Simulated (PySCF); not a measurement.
Gas-phase reaction: 4 SiF3OH ⇌ Si(OH)4 + 3 SiF4

Method: PySCF energies (xtb for GFN2) plus ideal-gas RRHO corrections (1 bar). † marks an energy on the PBE0/def2-TZVP geometry and frequencies; other levels use their own. MP2 freezes the core. 6-31G* has spherical d functions here. All species are closed-shell singlets. B3LYP is the form with VWN-RPA correlation. SiF3OH: computed as isolated molecules; such fragments, hydroxides, amides, oligomers or adducts are transient or little studied in the gas. MP2 isn't extrapolated to the basis-set limit; its ΔH°(298 K) is 22.2 kJ in def2-SVP and 15.5 kJ in def2-TZVPP. The harmonic model lacks anharmonicity and excited electronic states, which grow with temperature; levels with a mode under 35 cm⁻¹ are left out. Internal rotation in SiF3OH, Si(OH)4 is treated as a harmonic vibration of one conformer, which makes the entropy rough.

```csv
level,"ΔE electronic, kJ","ΔH°(298 K), kJ","ΔS°(298 K), J/K","ΔG°(1600 K), kJ"
B3LYP/6-31G*,15,17,-100,181
B3LYP/def2-TZVP†,20,22,-85,161
GFN2-xTB,52,56,-81,191
HF/def2-TZVP†,22,24,-85,163
MP2/def2-TZVPP†,14,16,-85,154
PBE/def2-SVP,22,24,-91,172
PBE0/def2-QZVP†,19,21,-85,160
LDA/def2-TZVP†,19,21,-85,160
```
ΔH° is lowest at MP2/def2-TZVPP† and highest at GFN2-xTB. No reference value is set beside these.
